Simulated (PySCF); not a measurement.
C₂HF₄, charge +1, singlet, at a GFN2-xTB geometry (a state made from the parent by changing its charge); WB97X/def2-SVP (PySCF).

The PySCF input:
```python
from pyscf import gto, scf, dft

mol = gto.M(
    atom='''
F     1.21847854   -1.25912768    0.18892919
C     0.71699438   -0.14123909   -0.08720669
F     1.52571455    0.72625040   -0.50054188
C    -0.77317531    0.06414834   -0.15981613
F    -1.45496355   -0.71136926    0.66033986
F    -1.13970605    1.32584409   -0.04713228
H    -1.00862588   -0.27183330   -1.23221713
''',
    basis='def2-svp',
    charge=1,
    verbose=4,
)

mf = dft.RKS(mol)
mf.xc = 'wb97x'
mf.grids.atom_grid = (99, 590)
mf.grids.prune = None
mf.kernel()
```

Question: Write the output that PySCF gives for this input, abridged.

Answer: 
```
PySCF version 2.14.0

[INPUT] verbose = 4
[INPUT] num. atoms = 7
[INPUT] num. electrons = 48
[INPUT] charge = 1
[INPUT] spin (= nelec alpha-beta = 2S) = 0
[INPUT] symmetry False subgroup None
[INPUT] Mole.unit = angstrom
[INPUT] Symbol           X                Y                Z      unit          X                Y                Z       unit  Magmom
[INPUT]  1 F      1.218478540000  -1.259127680000   0.188929190000 AA    2.302590729260  -2.379406471059   0.357024426036 Bohr   0.0
[INPUT]  2 C      0.716994380000  -0.141239090000  -0.087206690000 AA    1.354923011052  -0.266903198183  -0.164796760330 Bohr   0.0
[INPUT]  3 F      1.525714550000   0.726250400000  -0.500541880000 AA    2.883182643764   1.372414353856  -0.945887067075 Bohr   0.0
[INPUT]  4 C     -0.773175310000   0.064148340000  -0.159816130000 AA   -1.461089582176   0.121222793945  -0.302008715988 Bohr   0.0
[INPUT]  5 F     -1.454963550000  -0.711369260000   0.660339860000 AA   -2.749482630725  -1.344293074835   1.247861484534 Bohr   0.0
[INPUT]  6 F     -1.139706050000   1.325844090000  -0.047132280000 AA   -2.153732297010   2.505482213973  -0.089067100826 Bohr   0.0
[INPUT]  7 H     -1.008625880000  -0.271833300000  -1.232217130000 AA   -1.906026675348  -0.513690488537  -2.328552901698 Bohr   0.0

nuclear repulsion = 256.989472631003
number of shells = 39
number of NR pGTOs = 151
number of NR cGTOs = 89
basis = def2-svp
ecp = {}

******** <class 'pyscf.dft.rks.RKS'> ********
method = RKS
initial guess = minao
damping factor = 0
level_shift factor = 0
DIIS = <class 'pyscf.scf.diis.CDIIS'>
diis_start_cycle = 1
diis_space = 8
diis_damp = 0
SCF conv_tol = 1e-09
SCF conv_tol_grad = None
SCF max_cycles = 50
direct_scf = True
direct_scf_tol = 1e-13
XC library pyscf.dft.libxc version 7.1.2
    S. Lehtola, C. Steigemann, M. J. T. Oliveira, and M. A. L. Marques,  SoftwareX 7, 1–5 (2018)
XC functionals = wb97x
    J.-D. Chai and M. Head-Gordon,  J. Chem. Phys. 128, 084106 (2008)
radial grids:
    Treutler-Ahlrichs [JCP 102, 346 (1995); DOI:10.1063/1.469408] (M4) radial grids

becke partition: Becke, JCP 88, 2547 (1988); DOI:10.1063/1.454033
pruning grids: None
grids dens level: 3
symmetrized grids: False
atomic radii adjust function: <function treutler_atomic_radii_adjust>
User specified grid scheme (99, 590)
small_rho_cutoff = 0
Set gradient conv threshold to 3.16228e-05
Initial guess from minao.
tot grids = 408872
init E= -476.725994104517
  HOMO = -0.355746125152426  LUMO = -0.0495626917999088  gap/eV = 8.33168
cycle= 1 E= -474.996900539955  delta_E= 1.73  |g|= 1.22  |ddm|= 2.73
  HOMO = -0.704841874078465  LUMO = -0.48696236025938  gap/eV = 5.92880
cycle= 2 E= -474.968373194917  delta_E= 0.0285  |g|= 1.44  |ddm|= 1.78
  HOMO = -0.730598375634571  LUMO = -0.352466080887499  gap/eV = 10.28950
cycle= 3 E= -475.303279284028  delta_E= -0.335  |g|= 0.12  |ddm|= 0.898
  HOMO = -0.715791124784638  LUMO = -0.317859389678811  gap/eV = 10.82827
cycle= 4 E= -475.305416242962  delta_E= -0.00214  |g|= 0.0282  |ddm|= 0.0903
  HOMO = -0.714423968695908  LUMO = -0.317082188684107  gap/eV = 10.81222
cycle= 5 E= -475.305554809019  delta_E= -0.000139  |g|= 0.0143  |ddm|= 0.0361
  HOMO = -0.715766625282857  LUMO = -0.317256084004387  gap/eV = 10.84402
cycle= 6 E= -475.305589888305  delta_E= -3.51e-05  |g|= 0.00198  |ddm|= 0.0112
  HOMO = -0.715558816020569  LUMO = -0.317125440372017  gap/eV = 10.84192
cycle= 7 E= -475.305591316609  delta_E= -1.43e-06  |g|= 0.000302  |ddm|= 0.00362
  HOMO = -0.715581306289066  LUMO = -0.317203084099619  gap/eV = 10.84042
cycle= 8 E= -475.305591395255  delta_E= -7.86e-08  |g|= 8.64e-05  |ddm|= 0.000953
  HOMO = -0.715582992850516  LUMO = -0.317189500264688  gap/eV = 10.84084
cycle= 9 E= -475.305591401947  delta_E= -6.69e-09  |g|= 2.43e-05  |ddm|= 0.000278
  HOMO = -0.715581958457389  LUMO = -0.317186864985094  gap/eV = 10.84088
cycle= 10 E= -475.305591402864  delta_E= -9.16e-10  |g|= 9.06e-06  |ddm|= 9.63e-05
  HOMO = -0.715583184237804  LUMO = -0.317186409465459  gap/eV = 10.84093
Extra cycle  E= -475.305591402941  delta_E= -7.76e-11  |g|= 3.99e-06  |ddm|= 2.08e-05
converged SCF energy = -475.305591402941
```
